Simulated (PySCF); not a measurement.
Gas-phase reaction: P + 4 H + SiH → H3SiPH2

Computed with PySCF and rigid-rotor harmonic-oscillator thermochemistry at 1 bar. † marks an energy on the PBE0/def2-TZVP geometry and frequencies; other levels use their own. CCSD(T) freezes the core. Open shells (unrestricted): P (multiplicity 4), H (multiplicity 2), SiH (multiplicity 2, electronic degeneracy 4); the rest are closed-shell singlets. Spin-orbit splitting is ignored; it lowers the true energy and changes the entropy of SiH. B3LYP is the form with VWN-RPA correlation. CCSD(T) isn't extrapolated to the basis-set limit; its ΔH°(298 K) is -1404.2 kJ in def2-SVP and -1487.5 kJ in def2-TZVPP. The harmonic model lacks anharmonicity and excited electronic states, which grow with temperature; levels with a mode under 35 cm⁻¹ are left out. Internal rotation in H3SiPH2 is treated as a harmonic vibration of one conformer, which makes the entropy rough. Warning, large T1 diagnostic: SiH (CCSD(T)/def2-TZVPP†).

| level | ΔE electronic, kJ | ΔH°(298 K), kJ | ΔS°(298 K), J/K | ΔG°(1000 K), kJ |
|---|---|---|---|---|
| B3LYP/def2-TZVP† | -1591 | -1518 | -541 | -956 |
| CCSD(T)/def2-TZVPP† | -1560 | -1487 | -541 | -925 |
| PBE0/def2-TZVP | -1576 | -1503 | -541 | -941 |
| LDA/def2-TZVP† | -1777 | -1704 | -541 | -1141 |
| ωB97M-V/def2-TZVP† | -1613 | -1540 | -541 | -977 |
ΔH° is lowest at LDA/def2-TZVP† and highest at CCSD(T)/def2-TZVPP†. No reference value is set beside these.
